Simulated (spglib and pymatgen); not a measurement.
Ga3Co: one structure

Ga3Co: tetragonal, a = 6.1807 Å, b = 6.1807 Å, c = 6.3940 Å, α = 90.00°, β = 90.00°, γ = 90.00°.

### Question
Give the spacings of the planes (031) and (-2 3 1) and the angle between them.

### Answer
d(031) = 1.961 Å, d(-2 3 1) = 1.656 Å, angle between normals 32.4°; both lie in the zone [0 -1 3].

### Question
Give the spacings of the planes (322) and (-1 2 1) and the angle between them.

### Answer
d(322) = 1.511 Å, d(-1 2 1) = 2.537 Å, angle between normals 73.3°; both lie in the zone [-2 -5 8].

### Question
Give the spacings of the planes (2 -2 3) and (3 -1 3) and the angle between them.

### Answer
d(2 -2 3) = 1.526 Å, d(3 -1 3) = 1.441 Å, angle between normals 19.2°; both lie in the zone [-3 3 4].

Coordinates from mp-20559 of the Materials Project (computed, not measured). Worked out with spglib and pymatgen to 0.01 Å.
